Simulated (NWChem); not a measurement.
C3H3F3; SMILES F/C=C\C(F)F

```xyz
9

F      0.6805     2.1075     0.0000
C     -0.5661     1.6006     0.0000
C     -0.8043     0.2943     0.0000
C      0.2675    -0.7425     0.0000
F      0.1317    -1.5487     1.1008
F      0.1317    -1.5487    -1.1008
H     -1.3245     2.3772     0.0000
H     -1.8308    -0.0573     0.0000
H      1.2778    -0.3257     0.0000
```
Atoms are numbered in this order, from 1.

Computed with NWChem. Pople sets run with spherical d functions. Medium grid unless said otherwise, to which SCAN and Minnesota functionals are sensitive. The geometry was optimised at B3LYP/6-31G* (spherical d). Total energies of different functionals are on different scales.

| level | energy (Ha) | highest occupied level (eV) | orbital gap (eV) | dipole (D) |
|---|---|---|---|---|
| B3LYP/6-31G* | -415.5992 | -7.67 | 7.41 | 2.12 |
| PBE/6-31G* | -415.1680 | -6.53 | 5.50 | 1.96 |
| LRC-wPBEh/6-31G* | -415.2232 | -9.86 | 11.56 | 2.16 |
| RPBE/6-31G* | -415.5689 | -6.46 | 5.53 | 1.93 |
| BHandHLYP/6-31G* | -415.4222 | -9.18 | 10.29 | 2.31 |
| Hartree-Fock/6-31G* | -413.6244 | -11.01 | 15.07 | 2.53 |
| M06-2X/6-31G* | -415.4479 | … | 10.24 | … |

Q: Complete the blanks.

A: 
- M06-2X/6-31G*, highest occupied level (eV): -9.35
- M06-2X/6-31G*, dipole (D): 2.24
